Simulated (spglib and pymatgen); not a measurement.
The cell below is in an arbitrary setting: basis, origin, orientation and order of atoms are not standard.

```cif
data_Cu4In2Lu4
_chemical_formula_sum 'Cu4 In2 Lu4'
_space_group_name_H-M_alt 'P 1'
_space_group_IT_number 1
_cell_length_a 7.30812
_cell_length_b 8.17915
_cell_length_c 10.33524
_cell_angle_alpha 129.183
_cell_angle_beta 135.000
_cell_angle_gamma 26.683
loop_
_space_group_symop_operation_xyz
  'x, y, z'
loop_
_atom_site_label
_atom_site_type_symbol
_atom_site_fract_x
_atom_site_fract_y
_atom_site_fract_z
_atom_site_occupancy
Cu1 Cu 0.83386 0.87025 0.43645 1
Cu2 Cu 0.34394 0.87025 0.19149 1
Cu3 Cu 0.58890 0.87025 0.69149 1
Cu4 Cu 0.58890 0.87025 0.93645 1
In1 In 0.08890 0.87025 0.31397 1
In2 In 0.08890 0.87025 0.81397 1
Lu1 Lu 0.42844 0.37025 0.98374 1
Lu2 Lu 0.74936 0.37025 0.64420 1
Lu3 Lu 0.08890 0.37025 0.14420 1
Lu4 Lu 0.08890 0.37025 0.48374 1
```

Find the space group, the conventional cell and the occupied Wyckoff positions.

Tetragonal, point group 4/mmm, Pearson symbol tP10; the primitive cell holds 10 atoms. Sites, in one of the equivalent choices of origin:

Space group P4/mbm (No. 127); a = 7.308 Å, b = 7.308 Å, c = 3.673 Å, α = 90.00°, β = 90.00°, γ = 90.00°

```json
[
 {"atom": "Lu", "site": "4h", "symmetry": "m.2m", "x": "0.1698", "y": "0.3302", "z": "0.5000"},
 {"atom": "In", "site": "2a", "symmetry": "4/m..", "x": "0.0000", "y": "0.0000", "z": "0.0000"},
 {"atom": "Cu", "site": "4g", "symmetry": "m.2m", "x": "0.3775", "y": "0.1225", "z": "0.0000"}
]
```

Coordinates from mp-1080814 of the Materials Project (computed, not measured). Worked out with spglib and pymatgen to 0.01 Å.
